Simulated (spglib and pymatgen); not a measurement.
MoRu3 in P6₃/mmc

Space group P6₃/mmc (No. 194); a = 5.4642 Å, b = 5.4642 Å, c = 4.3415 Å, α = 90.00°, β = 90.00°, γ = 120.00°

```csv
atom,site,symmetry,x,y,z
Mo,2d,-6m2,0.6667,0.3333,0.2500
Ru,6h,mm2,0.1661,0.3322,0.2500
```

The cell is strained by +3 % along [010]; perpendicular directions and fractional coordinates are kept.

Question: What space group results, and how do the sites split?

Answer: Orthorhombic, point group mmm (order 8, from 24), Pearson symbol oS16. Sites in one of the equivalent settings:

Space group Cmcm (No. 63); a = 5.628 Å, b = 9.464 Å, c = 4.342 Å, α = β = γ = 90.00°

```json
[
 {"atom": "Mo", "site": "4c", "symmetry": "m2m", "x": "0.0000", "y": "0.3333", "z": "0.2500"},
 {"atom": "Ru", "site": "8g", "symmetry": "..m", "x": "0.2492", "y": "0.0831", "z": "0.2500"},
 {"atom": "Ru", "site": "4c", "symmetry": "m2m", "x": "0.0000", "y": "0.1661", "z": "0.7500"}
]
```

Coordinates from mp-975834 of the Materials Project (computed, not measured). By spglib and pymatgen, symprec 0.01 Å.
